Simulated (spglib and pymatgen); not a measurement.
Total pair distribution g(r) of the ideal crystal, all pairs weighted alike, broadened by a Gaussian of σ = 0.08 Å:

(r (Å), g(r)): (1.3, 0.00); (1.4, 0.06); (1.5, 0.66); (1.6, 1.67); (1.7, 0.89); (1.8, 0.10); (1.9, 0.00); (2.0, 0.00); (2.1, 0.00); (2.2, 0.00); (2.3, 0.04); (2.4, 0.71); (2.5, 3.06); (2.6, 3.47); (2.7, 1.58); (2.8, 0.47); (2.9, 0.78); (3.0, 1.47); (3.1, 0.89); (3.2, 1.87); (3.3, 2.47); (3.4, 0.77); (3.5, 0.56); (3.6, 1.02); (3.7, 0.42); (3.8, 0.04); (3.9, 0.00); (4.0, 0.03); (4.1, 0.24); (4.2, 0.56); (4.3, 1.39); (4.4, 1.98); (4.5, 1.25); (4.6, 1.19); (4.7, 1.15); (4.8, 0.91); (4.9, 1.33); (5.0, 1.80); (5.1, 1.98); (5.2, 1.11); (5.3, 1.22); (5.4, 1.47); (5.5, 1.19); (5.6, 0.57); (5.7, 0.43); (5.8, 0.22); (5.9, 0.26); (6.0, 0.92)

Question: To which candidate does the pair distribution belong?
A. CeNiSnH, Pnma (No. 62), a = 7.2272 Å, b = 4.3731 Å, c = 8.3037 Å, α = β = γ = 90.00°
B. CeNiSnH2, P6₃/mmc (No. 194), a = b = 4.3696 Å, c = 8.3640 Å, α = β = 90.00°, γ = 120.00°
C. PrNiSnH, Pnma (No. 62), a = 7.2881 Å, b = 4.4097 Å, c = 8.5419 Å, α = β = γ = 90.00°

Answer: B, CeNiSnH2, P6₃/mmc (No. 194), a = b = 4.3696 Å, c = 8.3640 Å, α = β = 90.00°, γ = 120.00°

Other candidates: CeNiSnH, DFT-relaxed, Materials Project mp-643790; PrNiSnH, DFT-relaxed, Materials Project mp-510579.

Structure: Materials Project mp-542856, relaxed with DFT. Worked out with spglib and pymatgen to 0.01 Å.
